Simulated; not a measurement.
# LiSnBr3 (model cell, started as cubic perovskite with Sn in the octahedra): a soft mode frozen in, part 2 of 3

Aim: this structure of LiSnBr3 (model cell, started as cubic perovskite with Sn in the octahedra) is to be tested for unstable modes, and one is followed downhill.

DFT PBEsol, scalar-relativistic, plane waves, PAW; PAW set soft_1.

So far, highest frequency on the path or at a solved wavevector (cm⁻¹): step 2 (response at finite wavevector) 168. Also lowest frequency on the path (cm⁻¹): step 2 -163.

The structure was built from a prototype and need not be the compound's stable phase.

### 4. The mode frozen in, largest atomic shift 0.6 Å

The atoms are moved along the unstable eigenvector, the largest shift by 0.6 Å, with the cell fixed.

The input, input.yaml:

```yaml
crystal:
  lattice:
    - [5.7117303292, 5.7117303292, 0.0]
    - [5.7117303292, 0.0, 5.7117303292]
    - [5.7117303292, 0.0, -5.7117303292]
  atoms:
    - { symbol: Li, position: [0.1050469762, -0.0525234881, -0.0525234881] }
    - { symbol: Li, position: [-0.1050469762, 0.5525234881, 0.5525234881] }
    - { symbol: Sn, position: [0.5, 0.25, 0.75] }
    - { symbol: Sn, position: [0.5, 0.75, 0.25] }
    - { symbol: Br, position: [0.5, -0.0031223999, -0.0031223999] }
    - { symbol: Br, position: [0.5, 0.5031223999, 0.5031223999] }
    - { symbol: Br, position: [0.0, 0.5, 0.0] }
    - { symbol: Br, position: [0.0, 0.0, 0.5] }
    - { symbol: Br, position: [0.5, -0.0031223999, 0.5031223999] }
    - { symbol: Br, position: [0.5, 0.5031223999, -0.0031223999] }
kpoints:
  mp_grid: { grid: [6, 6, 6] }
hamiltonian:
  xc: pbesol
  pseudopotentials: { kind: paw, paw: { folder: soft_1 }, xc_functional: pbe }
scf:
  occupations: { method: gaussian, width: 0.01 }
output:
  forces: true
  stress: true
  eigenvalues: true
```

Run with:

```console
$ dft run input.yaml --threads 4 --pin off --max-ram 16384MiB --backend cpu --events-out ev --progress --plain --runs-dir out
```

Numbers of over 12 decimals in the logs are rounded to 6 here.

What it wrote:

```text
[...]
Crystal: 10 atoms, lattice volume = 372.677 Å³
Basis set: ecut = 420 eV, 7391 PW (Γ), exchange–correlation on 108×108×108 points (8 copies of the dense FFT grid, shifted against one another)
Bands: 48, of which v1, the nominal top of the filled ones, is band 38 counted from 1 (37 counted from 0)
Symmetry: 16 space group operations
[...]
k-points: 30 of 216
[...]
k-point 0: bands = [... 34 lower, 0.7191, 0.8191, 0.8191, 3.7534, 3.8603, 3.8603, 3.8930, 4.0903, ... 4 higher]
  k-point 1: bands = [... 34 lower, 0.6494, 0.7406, 0.7670, 2.8201, 4.2216, 4.2416, 4.2579, 4.7759, ... 4 higher]
  k-point 2: bands = [... 34 lower, 0.5249, 0.6121, 0.6529, 1.8438, 4.6807, 5.0831, 5.1041, 5.2530, ... 4 higher]
  k-point 29: bands = [... 34 lower, 0.1903, 0.7128, 1.5260, 2.6184, 4.4369, 4.4369, 4.9191, 5.4672, ... 4 higher]
[key lines of the parts left out:]
SCF converged after 9 iterations
Free energy (F): -28732.439917 eV
Fermi energy:    3.806547 eV
P = ⅓ Tr σ = -0.0642 GPa (-0.642 kbar)
```

Run time: 7.8 s. Hardware: 4 threads of Arm Neoverse V2, shared host; peak memory 0.98 GiB; 31 s of CPU time.

This step gave:

- pressure: -0.06425 GPa
- gap on the k-mesh: 0.1068 eV
- energy from the undistorted cell: -23.87 meV/atom

The energy, extrapolated to zero smearing, is -23.87 meV/atom against the undistorted cell.

The run ends at a pressure of -0.06 GPa, with forces up to 0.34 eV/Å.

### 5. Energy along the mode, all amplitudes (two of the runs are shown above)

An imaginary frequency means negative curvature, so the energy should fall and then rise again as anharmonic terms take over.

This step gave:

```yaml
depth_at_the_lowest_point_sampled: 23.87 meV/atom
largest_atomic_shift_at_that_point: 0.6 Å
```

The energy from the parent by largest atomic shift:

| largest atomic shift (Å) | energy from the parent (meV/atom) |
| --- | --- |
| 0.000 | 0 |
| 0.040 | -0.113 |
| 0.080 | -0.452 |
| 0.140 | -1.38 |
| 0.220 | -3.39 |
| 0.320 | -7.11 |
| 0.450 | -13.8 |
| 0.600 | -23.9 |

Displacement at unit largest shift by atom:

| atom | x (Å) | y (Å) | z (Å) | size |
| --- | --- | --- | --- | --- |
| Li1 | 0.00 | 1.00 | 0.00 | 1.00 |
| Li2 | 0.00 | -1.00 | 0.00 | 1.00 |
| Sn3 | 0.00 | 0.00 | 0.00 | 0.00 |
| Sn4 | 0.00 | 0.00 | 0.00 | 0.00 |
| Br5 | -0.06 | 0.00 | 0.00 | 0.06 |
| Br6 | 0.06 | 0.00 | 0.00 | 0.06 |
| Br7 | 0.00 | 0.00 | 0.00 | 0.00 |
| Br8 | 0.00 | 0.00 | 0.00 | 0.00 |
| Br9 | 0.00 | 0.00 | -0.06 | 0.06 |
| Br10 | 0.00 | 0.00 | 0.06 | 0.06 |

The lowest of the steps tried is the last one, at 0.6 Å, 23.9 meV/atom below the parent; the bottom of the well need not coincide with a step.

### 6. Relaxing from the distorted cell

Starting from the lowest point found, all atoms and the cell are let go, so that strain and other modes of the same symmetry can join in.

input.yaml: that of step 4 with these lines changed.

```diff
@@ -27 +27,6 @@
   eigenvalues: true
+relax:
+  adjacent_minimum: "off"
+  f_tol: 0.002
+  max_steps: 120
+  cell: { stress_tol: 0.03 }
```

What it wrote:

```text
[...]
Crystal: 10 atoms, lattice volume = 372.677 Å³
Basis set: ecut = 420 eV, 7391 PW (Γ), exchange–correlation on 108×108×108 points (8 copies of the dense FFT grid, shifted against one another)
Bands: 48, of which v1, the nominal top of the filled ones, is band 38 counted from 1 (37 counted from 0)
Symmetry: 16 space group operations
[...]
k-points: 30 of 216
[...]
SCF iter   1: F=—  HF=-28733.523564 eV  |F-HF|=—  |Δ(HF+E_count)|=         —  Δρ=2.26e-2  dr2=3.09e0  ethr=3.10e-3  ⟨swp⟩=7.7  Hψ=6580  notcnv=0  defer=1
[...]
SCF iter   9: F=-28732.439917 eV  HF=-28732.439917 eV  |F-HF|=5.70e-8  |Δ(HF+E_count)|=   8.65e-7  Δρ=1.61e-6  dr2=2.70e-8  ethr=1.32e-10  ⟨swp⟩=14.1  Hψ=8107  notcnv=0
SCF 1 converged in 9 iterations: F = -28732.439917 eV  dr2 = 2.70e-8
[...]
relax step   1: F+E_penalty+E_count = -28732.43991746 eV  Δ(F+E_penalty+E_count) = +0.000e0 eV  max|allowed force component| = 3.398e-1 eV/Å  Δτ_max = 0.0000 Å  P = -0.064 GPa  Ω = 372.677 Å³  (9 SCF iters, dr2 threshold 1.00e-7 eV, accepted)
Crystal: 10 atoms, lattice volume = 374.913 Å³
[...]
SCF iter   6: F=-28732.748496 eV  HF=-28732.748496 eV  |F-HF|=1.26e-7  |Δ(HF+E_count)|=   1.37e-6  Δρ=5.76e-6  dr2=2.12e-7  ethr=1.32e-9  ⟨swp⟩=8.9  Hψ=7127  notcnv=0
SCF 2 converged in 6 iterations: F = -28732.748496 eV  dr2 = 2.12e-7
relax step   2: F+E_penalty+E_count = -28732.74849599 eV  Δ(F+E_penalty+E_count) = -3.086e-1 eV  max|allowed force component| = 5.187e-1 eV/Å  Δτ_max = 0.1947 Å  P = -0.124 GPa  Ω = 374.913 Å³  energy of the carried Pulay correction = -8.655e-5 eV  (6 SCF iters, dr2 threshold 1.00e-6 eV, accepted)
Crystal: 10 atoms, lattice volume = 376.648 Å³
[...]
SCF iter   6: F=-28733.022909 eV  HF=-28733.022909 eV  |F-HF|=2.04e-7  |Δ(HF+E_count)|=   2.10e-6  Δρ=5.16e-6  dr2=2.16e-7  ethr=1.32e-9  ⟨swp⟩=9.6  Hψ=7257  notcnv=0
SCF 3 converged in 6 iterations: F = -28733.022909 eV  dr2 = 2.16e-7
relax step   3: F+E_penalty+E_count = -28733.02290931 eV  Δ(F+E_penalty+E_count) = -2.744e-1 eV  max|allowed force component| = 5.606e-1 eV/Å  Δτ_max = 0.1998 Å  P = -0.138 GPa  Ω = 376.648 Å³  energy of the carried Pulay correction = -1.533e-4 eV  (6 SCF iters, dr2 threshold 1.00e-6 eV, accepted)
[... from here on, the SCF cycles and remarks between the steps are left out ...]
relax step   4: F+E_penalty+E_count = -28733.31189683 eV  Δ(F+E_penalty+E_count) = -2.890e-1 eV  max|allowed force component| = 5.282e-1 eV/Å  Δτ_max = 0.1928 Å  P = +0.056 GPa  Ω = 376.424 Å³  energy of the carried Pulay correction = -1.447e-4 eV  (6 SCF iters, dr2 threshold 1.00e-6 eV, accepted)
relax step   5: F+E_penalty+E_count = -28733.53965752 eV  Δ(F+E_penalty+E_count) = -2.278e-1 eV  max|allowed force component| = 3.445e-1 eV/Å  Δτ_max = 0.1955 Å  P = +0.145 GPa  Ω = 379.466 Å³  energy of the carried Pulay correction = -2.612e-4 eV  (6 SCF iters, dr2 threshold 1.00e-6 eV, accepted)
relax step   6: F+E_penalty+E_count = -28733.63101047 eV  Δ(F+E_penalty+E_count) = -9.135e-2 eV  max|allowed force component| = 5.941e-2 eV/Å  Δτ_max = 0.1947 Å  P = +0.171 GPa  Ω = 386.276 Å³  energy of the carried Pulay correction = -5.185e-4 eV  (6 SCF iters, dr2 threshold 1.00e-6 eV, accepted)
relax step   7: F+E_penalty+E_count = -28733.63295499 eV  Δ(F+E_penalty+E_count) = -1.945e-3 eV  max|allowed force component| = 5.023e-3 eV/Å  Δτ_max = 0.0197 Å  P = +0.064 GPa  Ω = 387.264 Å³  energy of the carried Pulay correction = -5.555e-4 eV  (5 SCF iters, dr2 threshold 2.21e-7 eV, accepted)
relax step   8: F+E_penalty+E_count = -28733.63321019 eV  Δ(F+E_penalty+E_count) = -2.552e-4 eV  max|allowed force component| = 9.983e-3 eV/Å  Δτ_max = 0.0096 Å  P = -0.023 GPa  Ω = 389.361 Å³  energy of the carried Pulay correction = -6.336e-4 eV  (6 SCF iters, dr2 threshold 2.06e-8 eV, accepted)
relax step   9: F+E_penalty+E_count = -28733.63327103 eV  Δ(F+E_penalty+E_count) = -6.085e-5 eV  max|allowed force component| = 1.002e-2 eV/Å  Δτ_max = 0.0070 Å  P = -0.017 GPa  Ω = 388.944 Å³  energy of the carried Pulay correction = -6.181e-4 eV  (6 SCF iters, dr2 threshold 6.23e-9 eV, accepted)
relax step  10: F+E_penalty+E_count = -28733.63338014 eV  Δ(F+E_penalty+E_count) = -1.091e-4 eV  max|allowed force component| = 3.703e-4 eV/Å  Δτ_max = 0.0030 Å  P = -0.000 GPa  Ω = 388.722 Å³  energy of the carried Pulay correction = -6.098e-4 eV  (5 SCF iters, dr2 threshold 6.27e-9 eV, accepted)
Basis set: ecut = 420 eV, 7631 PW (Γ), exchange–correlation on 120×120×120 points (8 copies of the dense FFT grid, shifted against one another)
[...]
SCF iter   6: F=-28733.634064 eV  HF=-28733.634064 eV  |F-HF|=7.28e-11  |Δ(HF+E_count)|=  5.09e-11  Δρ=3.16e-8  dr2=1.17e-11  ethr=1.00e-12  ⟨swp⟩=7.1  Hψ=6172  notcnv=0
SCF 11 converged in 6 iterations: F = -28733.634064 eV  dr2 = 1.17e-11
relax step  11: F+E_penalty+E_count = -28733.63406369 eV  Δ(F+E_penalty+E_count) = -6.835e-4 eV  max|allowed force component| = 3.540e-4 eV/Å  Δτ_max = 0.0000 Å  P = +0.001 GPa  Ω = 388.722 Å³  stress off target by 9.69e-4 GPa  SCF on the basis re-selected at this cell (its energy is not comparable with the rows above)  (6 SCF iters)
basis re-selected at this cell: Δ(F+E_penalty+E_count) = -6.835e-4 eV, ΔP = +0.001 GPa vs the last step (what re-selecting the basis moved, of the pressure what is left beyond the Pulay correction that the steps carried, after the strain that the cell walked since its last selection, with what the two solves' SCF thresholds leave and, on support functions, any second-order correction that the steps lacked; it is no measure of the basis error at this ecutwfc). The dense FFT grid was sized anew with the basis: this SCF ran on 60×60×60 points, the steps before it on 54×54×54, so part of this shift can come from that change (see relax.cell in the input reference). [rest of the remark cut]
SCF converged after 6 iterations
Free energy (F): -28733.634064 eV
[...]
Internal energy: -28733.634064 eV  (E = F + TS)
E sigma→0 (E₀):  -28733.634064 eV
Fermi energy:    2.683602 eV
[...]
--- Forces (eV/Å), atoms counted from 1 ---
  atom   1  Li     0.00000000    -0.00035401     0.00000000
  atom   2  Li     0.00000000     0.00035401     0.00000000
  atom   3  Sn     0.00000000    -0.00000000     0.00000000
  atom   4  Sn     0.00000000    -0.00000000     0.00000000
  atom   5  Br    -0.00025170     0.00000000     0.00000000
  atom   6  Br     0.00025170     0.00000000     0.00000000
  atom   7  Br     0.00000000     0.00000000     0.00000000
  atom   8  Br     0.00000000     0.00000000     0.00000000
  atom   9  Br     0.00000000    -0.00000000    -0.00025170
  atom  10  Br     0.00000000    -0.00000000     0.00025170
  max |Σ_I F_I| component: 1.76e-19 eV/Å
--- Stress (GPa, compression-positive) ---
        0.000465       0.000000       0.000000
        0.000000       0.000969       0.000000
        0.000000       0.000000       0.000465
  P = ⅓ Tr σ = 0.0006 GPa (0.006 kbar)
--- Band table (eV; the first three rows and the last of 30) ---
  k-point 0: bands = [... 34 lower, 0.0327, 0.2520, 0.2520, 2.1467, 3.2206, 3.2206, 3.3148, 4.6981, ... 6 higher]
  k-point 1: bands = [... 34 lower, 0.0465, 0.1886, 0.2178, 1.7186, 3.4347, 3.5338, 3.8143, 4.8455, ... 6 higher]
  k-point 2: bands = [... 34 lower, 0.0412, 0.0776, 0.1583, 1.0877, 3.9107, 4.2532, 4.6875, 5.2397, ... 6 higher]
  k-point 29: bands = [... 34 lower, -0.1530, -0.0633, 0.7254, 1.0106, 3.7240, 3.7240, 4.1000, 5.5003, ... 6 higher]
--- Relaxed structure (10 steps of the walk, 10 accepted, 1 SCFs on fresh bases) ---
  F+E_penalty+E_count = -28733.63406369 eV   max|allowed force component| = 3.540e-4 eV/Å   (the final SCF, on the basis selected at the relaxed cell)
  cell:  # Å, volume = 388.7225 Å³
    - [5.818660, 5.740685, 0.0]
    - [5.818660, 0, 5.818660]
    - [5.818660, 0, -5.818660]
  atoms:
    - { symbol: Li, position: [0.273160, -0.136580, -0.136580] }
    - { symbol: Li, position: [-0.273160, 0.636580, 0.636580] }
    - { symbol: Sn, position: [0.5, 0.25, 0.75] }
    - { symbol: Sn, position: [0.5, 0.75, 0.25] }
    - { symbol: Br, position: [0.5, -0.039934, -0.039934] }
    - { symbol: Br, position: [0.5, 0.539934, 0.539934] }
    - { symbol: Br, position: [0, 0.5, 0.0] }
    - { symbol: Br, position: [0, 0.0, 0.5] }
    - { symbol: Br, position: [0.5, -0.039934, 0.539934] }
    - { symbol: Br, position: [0.5, 0.539934, -0.039934] }
```

Run time: 78 s. Hardware: 4 threads; peak memory 1.1 GiB.

Step by step:

| step | energy less that of the first step (eV) | largest force component (eV/Å) | pressure (GPa) | volume (Å³) |
| --- | --- | --- | --- | --- |
| 1 | 0.0000 | 0.3398 | -0.06 | 372.68 |
| 2 | -0.3086 | 0.5187 | -0.12 | 374.91 |
| 3 | -0.5830 | 0.5606 | -0.14 | 376.65 |
| 4 | -0.8720 | 0.5282 | 0.06 | 376.42 |
| 5 | -1.0997 | 0.3445 | 0.14 | 379.47 |
| 6 | -1.1911 | 0.0594 | 0.17 | 386.28 |
| 7 | -1.1930 | 0.0050 | 0.06 | 387.26 |
| 8 | -1.1933 | 0.0100 | -0.02 | 389.36 |
| 9 | -1.1934 | 0.0100 | -0.02 | 388.94 |
| 10 | -1.1935 | 0.0004 | 0.00 | 388.72 |
| 11* | -1.1941 | 0.0004 | 0.00 | 388.72 |

Relaxation steps marked * repeat the geometry before them on a plane-wave basis chosen anew for their cell, so energy and pressure can jump there.

Forces are held to the 16 operations that the run works with; a distortion that breaks them can't arise in this run.

| conventional cell, symmetrised | before | after | change |
| --- | --- | --- | --- |
| a (Å) | 8.078 | 8.229 | +1.9 % |
| b (Å) | 8.078 | 8.229 | +1.9 % |
| c (Å) | 11.423 | 11.481 | +0.5 % |
| volume (Å³/atom) | 37.27 | 38.87 | +4.3 % |

The atoms that moved most (Å, as changes of fractional coordinates times the final cell):

| atom | dx | dy | dz | length |
| --- | --- | --- | --- | --- |
| Li1 | 0.000 | 0.965 | 0.000 | 0.965 |
| Li2 | 0.000 | -0.965 | 0.000 | 0.965 |
| Br5 | -0.428 | 0.000 | 0.000 | 0.428 |
| Br10 | 0.000 | 0.000 | 0.428 | 0.428 |
| Br9 | 0.000 | 0.000 | -0.428 | 0.428 |
| Br6 | 0.428 | 0.000 | 0.000 | 0.428 |

This step gave:

| Property | Result |
| --- | --- |
| pressure | 6.33e-4 GPa |
| gap on the k-mesh | 1.074 eV |
| volume per atom | 38.87 Å³ |

The distorted start has space group I4/mmm; the relaxation ends in I4/mmm.

### 7. The new phase in its own primitive cell

The relaxed structure is symmetrised, reduced to its primitive cell and relaxed tightly, as its phonons need.

The input, input.yaml:

```yaml
crystal:
  lattice:
    - [-4.1144136932, 4.1144136932, 5.7406850911]
    - [4.1144136932, -4.1144136932, 5.7406850911]
    - [4.1144136932, 4.1144136932, -5.7406850911]
  atoms:
    - { symbol: Li, position: [0.6134201196, 0.6134201196, 0.0] }
    - { symbol: Li, position: [0.3865798804, 0.3865798804, 0.0] }
    - { symbol: Sn, position: [0.5, 0.0, 0.5] }
    - { symbol: Sn, position: [0.0, 0.5, 0.5] }
    - { symbol: Br, position: [0.7100658887, 0.2899341113, 0.0] }
    - { symbol: Br, position: [0.2899341113, 0.7100658887, 0.0] }
    - { symbol: Br, position: [0.75, 0.25, 0.5] }
    - { symbol: Br, position: [0.25, 0.75, 0.5] }
    - { symbol: Br, position: [0.2899341113, 0.2899341113, 0.5798682226] }
    - { symbol: Br, position: [0.7100658887, 0.7100658887, 0.4201317774] }
kpoints:
  mp_grid: { grid: [4, 4, 4] }
hamiltonian:
  xc: pbesol
  pseudopotentials: { kind: paw, paw: { folder: soft_1 }, xc_functional: pbe }
scf:
  occupations: { method: fixed }
output:
  forces: true
  stress: true
  eigenvalues: true
relax:
  adjacent_minimum: "off"
  f_tol: 0.001
  max_steps: 60
  cell: { stress_tol: 0.01 }
```

What it wrote:

```text
[...]
Crystal: 10 atoms, lattice volume = 388.722 Å³
Basis set: ecut = 420 eV, 7631 PW (Γ), exchange–correlation on 120×120×120 points (8 copies of the dense FFT grid, shifted against one another)
Bands: 48, of which v1, the nominal top of the filled ones, is band 38 counted from 1 (37 counted from 0)
Symmetry: 16 space group operations
[...]
k-points: 13 of 64
[...]
- { symbol: Li, position: [0.386610, 0.386610, 0] }
    - { symbol: Sn, position: [0.5, 0, 0.5] }
    - { symbol: Sn, position: [0, 0.5, 0.5] }
    - { symbol: Br, position: [0.710002, 0.289998, 0.0] }
    - { symbol: Br, position: [0.289998, 0.710002, 0.0] }
    - { symbol: Br, position: [0.750000, 0.250000, 0.500000] }
    - { symbol: Br, position: [0.250000, 0.750000, 0.500000] }
    - { symbol: Br, position: [0.289998, 0.289998, 0.579995] }
    - { symbol: Br, position: [0.710002, 0.710002, 0.420005] }
[key lines of the parts left out:]
SCF converged after 4 iterations
Free energy (F): -28733.630539 eV
Fermi energy:    2.136104 eV
P = ⅓ Tr σ = -0.0010 GPa (-0.010 kbar)
```

The job ended after 14 s (4 threads; peak memory 0.91 GiB; 52 s of CPU time).

Little changed from the start: no atom moved by 0.005 Å and no cell edge by 0.1 %.

This step gave:

```yaml
pressure: -9.95e-4 GPa
gap_on_the_k_mesh: 1.078 eV
volume_per_atom: 38.90 Å³
direct_gap_on_mesh: 1.078 eV
```

The largest force component left is 0.20 meV/Å and the pressure is -0.001 GPa, within the tolerances set. The cell now holds 38.90 Å³/atom.

(Part 2 of 3 ends here.)

[Logs are printed without paths, hosts, clocks, repeated set-up lines and the standing remarks that a program may print on its own settings, such as how far it seeks lower states.]

[Hosts, paths, dates, database ids (printed as entryN), source tags and the programs' standing remarks are cut or masked in the printed files.]
